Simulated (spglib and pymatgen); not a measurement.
Simulated powder pattern, Co Kα, λ = 1.79026 Å (kinematic, ideal powder, no thermal factors, no anomalous dispersion; the 14 strongest lines at most, above 1 %, up to 2θ = 90°):

| 2θ (°) | I/Imax (%) |
|---|---|
| 18.13 | 31 |
| 22.23 | 94 |
| 26.92 | 47 |
| 27.89 | 51 |
| 28.31 | 44 |
| 29.75 | 58 |
| 34.07 | 100 |
| 35.84 | 85 |
| 36.27 | 71 |
| 36.72 | 94 |
| 41.55 | 45 |
| 42.04 | 50 |
| 43.45 | 33 |
| 45.36 | 32 |

Question: Pick the candidate that matches the pattern.
A. TaMnO4, P-1 (No. 2), a = 4.6545 Å, b = 4.9990 Å, c = 5.7017 Å, α = 87.06°, β = 86.24°, γ = 88.47°
B. La3TaO7, Cmmm (No. 65), a = 7.6778 Å, b = 11.1089 Å, c = 3.9556 Å, α = β = γ = 90.00°
C. TaMnO4, P2/c (No. 13), a = 4.6424 Å, b = 5.6889 Å, c = 4.9743 Å, α = γ = 90.00°, β = 91.80°
D. K2Ta4O11, R-3c, hexagonal axes (No. 167), a = b = 6.2925 Å, c = 37.0030 Å, α = β = 90.00°, γ = 120.00°

Answer: A, TaMnO4, P-1 (No. 2), a = 4.6545 Å, b = 4.9990 Å, c = 5.7017 Å, α = 87.06°, β = 86.24°, γ = 88.47°

Other candidates: TaMnO4, DFT-relaxed, Materials Project mp-1208589; K2Ta4O11, DFT-relaxed, Materials Project mp-1195471; La3TaO7, DFT-relaxed, Materials Project mp-1102291.

The structure is the DFT-relaxed one (GGA, GGA+U or r2SCAN) of Materials Project entry mp-1306705. (spglib and pymatgen; tolerance 0.01 Å.)
